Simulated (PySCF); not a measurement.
Gas-phase reaction: SiH₃F + SiH₂ → Si₂H₅ + F

Computed with PySCF (xtb for GFN2) and rigid-rotor harmonic-oscillator thermochemistry at 1 bar. † marks an energy on the PBE0/def2-TZVP geometry and frequencies; other levels use their own. CCSD(T) freezes the core. 6-31G* has spherical d functions here. Open shells (unrestricted): Si₂H₅ (multiplicity 2), F (multiplicity 2, electronic degeneracy 6); the rest are closed-shell singlets. GFN2 has no spin-polarisation term. Spin-orbit splitting is ignored; it lowers the true energy and changes the entropy of F. B3LYP is the form with VWN-RPA correlation. Si₂H₅: computed as isolated molecules; such fragments, hydroxides, amides, oligomers or adducts are transient or little studied in the gas. CCSD(T) isn't extrapolated to the basis-set limit; its ΔH°(298 K) is 350.7 kJ in def2-SVP and 383.7 kJ in def2-TZVPP. The harmonic model lacks anharmonicity and excited electronic states, which grow with temperature; levels with a mode under 35 cm⁻¹ are left out. Internal rotation in Si₂H₅ is treated as a harmonic vibration of one conformer, which makes the entropy rough.

ΔH° and ΔS° at 298 K: B3LYP/6-31G* 374 kJ, 6 J/K; CCSD(T)/def2-TZVPP† 384 kJ, 7 J/K; GFN2-xTB 450 kJ, 8 J/K.

Q: With the heat capacities included, give log10 K (1 bar) at 1200, 1400, 1600, 2000, 2500 K from B3LYP/6-31G*, CCSD(T)/def2-TZVPP†, GFN2-xTB.

A: 
```csv
T (K),B3LYP/6-31G*,CCSD(T)/def2-TZVPP†,GFN2-xTB
1200,-15.4,-15.8,-18.7
1400,-13.0,-13.4,-15.8
1600,-11.2,-11.5,-13.6
2000,-8.6,-8.9,-10.6
2500,-6.5,-6.7,-8.1
```
